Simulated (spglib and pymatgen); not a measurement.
Space group I-4 (No. 82); a = 13.048 Å, b = 13.048 Å, c = 7.106 Å, α = 90.00°, β = 90.00°, γ = 90.00°

```csv
atom,site,symmetry,x,y,z
Sb,8g,1,0.2812,0.4537,0.0167
Cl,8g,1,0.2000,0.2980,0.0048
Cl,8g,1,0.1426,0.5622,0.0106
Cl,8g,1,0.0405,0.8159,0.1660
F,8g,1,0.1997,0.0403,0.2541
F,8g,1,0.0779,0.1198,0.4975
```

Q: Which reflections appear in the electron diffraction pattern down [211]?

A: one of each Friedel pair, out to 0.58 1/Å (kinematic intensities, thin crystal, no double diffraction; above 0.5 % of the strongest):

```json
[
 {"hkl": "0 1 -1", "g (1/Å)": "0.160", "d (Å)": "6.241", "I (%)": "100"},
 {"hkl": "2 -3 -1", "g (1/Å)": "0.310", "d (Å)": "3.225", "I (%)": "30"},
 {"hkl": "0 2 -2", "g (1/Å)": "0.320", "d (Å)": "3.120", "I (%)": "13"},
 {"hkl": "2 -4 0", "g (1/Å)": "0.343", "d (Å)": "2.918", "I (%)": "46"},
 {"hkl": "2 -2 -2", "g (1/Å)": "0.355", "d (Å)": "2.815", "I (%)": "5.2"},
 {"hkl": "2 -1 -3", "g (1/Å)": "0.456", "d (Å)": "2.195", "I (%)": "53"},
 {"hkl": "0 3 -3", "g (1/Å)": "0.481", "d (Å)": "2.080", "I (%)": "11"},
 {"hkl": "2 -6 2", "g (1/Å)": "0.560", "d (Å)": "1.784", "I (%)": "1.2"},
 {"hkl": "2 0 -4", "g (1/Å)": "0.583", "d (Å)": "1.714", "I (%)": "31"}
]
```

Structure: Materials Project mp-29391, relaxed with DFT. (spglib and pymatgen; tolerance 0.01 Å.)
